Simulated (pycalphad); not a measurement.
An equivalent pycalphad script:

```python
from pycalphad import Database, equilibrium, calculate, variables as v
import numpy as np
db = Database('COST507.tdb')
comps = ['CU', 'Y', 'VA']
phases = ['BCC_A2', 'CU2Y_H', 'CU2Y_R', 'CU4Y', 'CU6Y', 'CU7Y2', 'CUY', 'FCC_A1', 'HCP_A3', 'LIQUID']
eq = equilibrium(db, comps, phases, {v.X('Y'): 0.733, v.T: np.arange(2000, 499, -40), v.P: 101325, v.N: 1}, output=['HM', 'SM'])
```

All values are pycalphad results on the COST 507 light-alloy database (1999) (1 atm), not direct measurements. These are 1990s assessments: newer ones move some temperatures and phases. Amounts are mole fractions of atoms. Kinetics are ignored, which matters at the lower temperatures.

Results at three of the temperatures:

```
T = 1160.00 K, P = 101325 Pa, N = 1 mol of atoms
G = -78972 J/mol, H = 21005 J/mol, S = 86.19 J/(mol K)  (SER reference)
chemical potentials (J/mol): Cu -99351, Y -71549
phase             fraction      x(Cu)       x(Y)
LIQUID              0.7900     0.3380     0.6620
HCP_A3              0.2100   7.61e-07     1.0000
```

```
T = 880.00 K, P = 101325 Pa, N = 1 mol of atoms
G = -57429 J/mol, H = 4367 J/mol, S = 70.22 J/(mol K)  (SER reference)
chemical potentials (J/mol): Cu -79705, Y -49315
phase             fraction      x(Cu)       x(Y)
CUY                 0.5340     0.5000     0.5000
HCP_A3              0.4660    2.2e-07     1.0000
```

```
T = 800.00 K, P = 101325 Pa, N = 1 mol of atoms
G = -51923 J/mol, H = 1993 J/mol, S = 67.40 J/(mol K)  (SER reference)
chemical potentials (J/mol): Cu -75216, Y -43439
phase             fraction      x(Cu)       x(Y)
CUY                 0.5340     0.5000     0.5000
HCP_A3              0.4660   1.19e-07     1.0000
```

Changes of the phase set, refined by bisection:

```json
[
 {"T (K)": "1424.7", "phases above": "LIQUID", "phases below": "HCP_A3 + LIQUID"},
 {"T (K)": "1070.0", "phases above": "HCP_A3 + LIQUID", "phases below": "CUY + HCP_A3"}
]
```

Database names, with the compositions (at.%) that they take in these runs: CUY: Cu 50 Y 50. HCP_A3 is hcp.
